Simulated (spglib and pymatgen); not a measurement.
Total pair distribution g(r) of the ideal crystal, all pairs weighted alike, broadened by a Gaussian of σ = 0.08 Å:

| r (Å) | g(r) |
|---|---|
| 1.6 | 0.00 |
| 1.7 | 0.12 |
| 1.8 | 0.78 |
| 1.9 | 1.36 |
| 2.0 | 1.57 |
| 2.1 | 1.34 |
| 2.2 | 1.89 |
| 2.3 | 2.20 |
| 2.4 | 0.82 |
| 2.5 | 0.19 |
| 2.6 | 0.50 |
| 2.7 | 1.14 |
| 2.8 | 1.57 |
| 2.9 | 1.04 |
| 3.0 | 0.19 |
| 3.1 | 0.12 |
| 3.2 | 0.55 |
| 3.3 | 1.01 |
| 3.4 | 1.12 |
| 3.5 | 1.54 |
| 3.6 | 1.36 |
| 3.7 | 1.06 |
| 3.8 | 1.00 |
| 3.9 | 1.13 |
| 4.0 | 1.60 |
| 4.1 | 1.53 |
| 4.2 | 1.14 |
| 4.3 | 1.24 |
| 4.4 | 1.16 |
| 4.5 | 1.32 |
| 4.6 | 1.03 |
| 4.7 | 0.62 |
| 4.8 | 0.67 |
| 4.9 | 0.49 |
| 5.0 | 0.40 |
| 5.1 | 0.53 |
| 5.2 | 0.54 |
| 5.3 | 0.88 |
| 5.4 | 1.33 |
| 5.5 | 1.28 |
| 5.6 | 1.17 |
| 5.7 | 1.04 |
| 5.8 | 0.71 |
| 5.9 | 0.83 |
| 6.0 | 1.38 |

Task: Which structure gives this pair distribution?
(A) ErMnO3, Pnma (No. 62), a = 5.7541 Å, b = 7.3229 Å, c = 5.1987 Å, α = β = γ = 90.00°
(B) ErMnO3, P6₃cm (No. 185), a = b = 6.0795 Å, c = 11.3809 Å, α = β = 90.00°, γ = 120.00°
(C) Mn(IO3)2, P2₁ (No. 4), a = 5.6094 Å, b = 5.0306 Å, c = 9.6677 Å, α = γ = 90.00°, β = 90.26°
(D) Er2Mn2O7, Fd-3m, origin choice 1 (No. 227), a = b = c = 9.8311 Å, α = β = γ = 90.00°

Result: B, ErMnO3, P6₃cm (No. 185), a = b = 6.0795 Å, c = 11.3809 Å, α = β = 90.00°, γ = 120.00°

Other candidates: Mn(IO3)2, DFT-relaxed, Materials Project mp-554980; Er2Mn2O7, DFT-relaxed, Materials Project mp-19256; ErMnO3, DFT-relaxed, Materials Project mp-19319.

Structure: Materials Project mp-19217, relaxed with DFT. Worked out with spglib and pymatgen to 0.01 Å.
